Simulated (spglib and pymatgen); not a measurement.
Simulated powder pattern, Fe Kα, λ = 1.93735 Å (kinematic, ideal powder, no thermal factors, no anomalous dispersion; the 14 strongest lines at most, above 1 %, up to 2θ = 90°):

| 2θ (°) | I/Imax (%) |
|---|---|
| 17.30 | 5.1 |
| 35.01 | 7.0 |
| 38.64 | 40 |
| 46.32 | 6.7 |
| 47.02 | 86 |
| 53.63 | 25 |
| 54.84 | 8.5 |
| 57.95 | 100 |
| 59.35 | 62 |
| 59.94 | 3.9 |
| 66.73 | 14 |
| 76.73 | 15 |
| 80.23 | 17 |
| 82.30 | 16 |

### Question
To which candidate does the pattern belong?
A. Mn3B4, Immm (No. 71), a = 2.9442 Å, b = 3.0067 Å, c = 12.8833 Å, α = β = γ = 90.00°
B. MnI2, P-3m1 (No. 164), a = b = 4.1686 Å, c = 7.1462 Å, α = β = 90.00°, γ = 120.00°
C. MnBr2, P-3m1 (No. 164), a = b = 3.8714 Å, c = 6.4834 Å, α = β = 90.00°, γ = 120.00°
D. MnB4, Pnnm (No. 58), a = 4.5928 Å, b = 5.3317 Å, c = 2.9374 Å, α = β = γ = 90.00°

### Answer
A, Mn3B4, Immm (No. 71), a = 2.9442 Å, b = 3.0067 Å, c = 12.8833 Å, α = β = γ = 90.00°

Other candidates: MnBr2, DFT-relaxed, Materials Project mp-28306; MnI2, DFT-relaxed, Materials Project mp-28013; MnB4, DFT-relaxed, Materials Project mp-1078253.

Structure: Materials Project mp-10118, relaxed with DFT. Analysis: spglib and pymatgen, 0.01 Å.
